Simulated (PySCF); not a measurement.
Gas-phase reaction: GaH₂Cl + 2 GaCl₂ = 2 GaHCl₂ + GaCl

Computed with PySCF and rigid-rotor harmonic-oscillator thermochemistry at 1 bar. † marks an energy on the PBE0/def2-TZVP geometry and frequencies; other levels use their own. MP2 and CCSD(T) freeze the core. 6-31G* has spherical d functions here. Open shells (unrestricted): GaCl₂ (multiplicity 2); the rest are closed-shell singlets. B3LYP is the form with VWN-RPA correlation. Ga: all electrons, no relativistic terms. GaH₂Cl, GaCl₂, GaHCl₂: computed as isolated molecules; such fragments, hydroxides, amides, oligomers or adducts are transient or little studied in the gas. MP2 isn't extrapolated to the basis-set limit. CCSD(T) isn't extrapolated to the basis-set limit.

```
level                ΔH°(298 K), kJ
-------------------  --------------
B3LYP/6-31G*                   -205
B3LYP/def2-TZVP†               -209
CCSD(T)/def2-SVP†              -218
CCSD(T)/def2-TZVPP†             [?]
HF/def2-TZVP†                  -159
M06-2X/def2-TZVP†              -198
MP2/def2-SVP†                   [?]
MP2/def2-TZVPP†                -215
PBE/def2-SVP                    [?]
PBE0/def2-SVP†                  [?]
PBE0/def2-TZVP                 -201
```

Problem. Some entries are withheld; supply them.

Solution. 
- CCSD(T)/def2-TZVPP†, ΔH°(298 K), kJ: -219
- MP2/def2-SVP†, ΔH°(298 K), kJ: -210
- PBE/def2-SVP, ΔH°(298 K), kJ: -200
- PBE0/def2-SVP†, ΔH°(298 K), kJ: -202
